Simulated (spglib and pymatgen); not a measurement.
```cif
data_Cr4F24Na4
_chemical_formula_sum 'Na4 Cr4 F24'
_space_group_name_H-M_alt 'Pnma'
_space_group_IT_number 62
_space_group_name_Hall '-P 2ac 2n'
_cell_length_a 9.33492
_cell_length_b 5.80408
_cell_length_c 7.56544
_cell_angle_alpha 90.000
_cell_angle_beta 90.000
_cell_angle_gamma 90.000
loop_
_atom_site_label
_atom_site_type_symbol
_atom_site_symmetry_multiplicity
_atom_site_Wyckoff_symbol
_atom_site_fract_x
_atom_site_fract_y
_atom_site_fract_z
_atom_site_occupancy
Na1 Na 4 c 0.00154 0.25000 0.33490 1
Cr1 Cr 4 c 0.22894 0.25000 0.88445 1
F1 F 8 d 0.14167 0.53471 0.45140 1
F2 F 4 c 0.19514 0.75000 0.17690 1
F3 F 8 d 0.10527 0.03149 0.82706 1
F4 F 4 c 0.16338 0.25000 0.10338 1
```

Problem. Describe the stacking of atomic layers parallel to (010) and the surface mesh of an ideal cut.

Solution. Surface mesh 7.565 Å × 9.335 Å, angle 90.0°, area 70.62 Å². The stacking repeats (up to a lateral shift) every 5.804 Å. Layers (atoms within 0.1 Å grouped), per mesh:

| layer | height (Å) | atoms | gap to next (Å) |
|---|---|---|---|
| 1 | 0.00 | Cr2 F4 Na2 | 1.26 |
| 2 | 1.26 | F4 | 0.38 |
| 3 | 1.64 | F4 | 1.26 |
| 4 | 2.90 | Cr2 F4 Na2 | 1.26 |
| 5 | 4.16 | F4 | 0.38 |
| 6 | 4.55 | F4 | 1.26 |

Structure: Materials Project mp-646192, relaxed with DFT. Analysis: spglib and pymatgen, 0.01 Å.
